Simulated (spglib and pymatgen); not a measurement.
```cif
data_H2Cd2Cl2O2
_chemical_formula_sum 'Cd2 H2 Cl2 O2'
_space_group_name_H-M_alt 'P63mc'
_space_group_IT_number 186
_space_group_name_Hall 'P 6c -2c'
_cell_length_a 3.73494
_cell_length_b 3.73494
_cell_length_c 10.41954
_cell_angle_alpha 90.000
_cell_angle_beta 90.000
_cell_angle_gamma 120.000
loop_
_atom_site_label
_atom_site_type_symbol
_atom_site_symmetry_multiplicity
_atom_site_Wyckoff_symbol
_atom_site_fract_x
_atom_site_fract_y
_atom_site_fract_z
_atom_site_occupancy
Cd1 Cd 2 b 0.66667 0.33333 0.49219 1
H1 H 2 a 0.00000 0.00000 0.31842 1
Cl1 Cl 2 b 0.66667 0.33333 0.15574 1
O1 O 2 a 0.00000 0.00000 0.41324 1
```

**Question.** Do the factor-group analysis of the Γ-point phonons.

**Answer.** Point group 6mm, 8 atoms in the primitive cell, 24 modes. Γ = 4A1 + 4B1 + 4E1 + 4E2. Acoustic: A1 + E1. IR active: 3A1 + 3E1. Raman active: 3A1 + 3E1 + 4E2. Silent: 4B1. (Labels as in phonopy's character tables, standard setting.)

The structure is the DFT-relaxed one (GGA, GGA+U or r2SCAN) of Materials Project entry mp-644222. By spglib and pymatgen, symprec 0.01 Å.
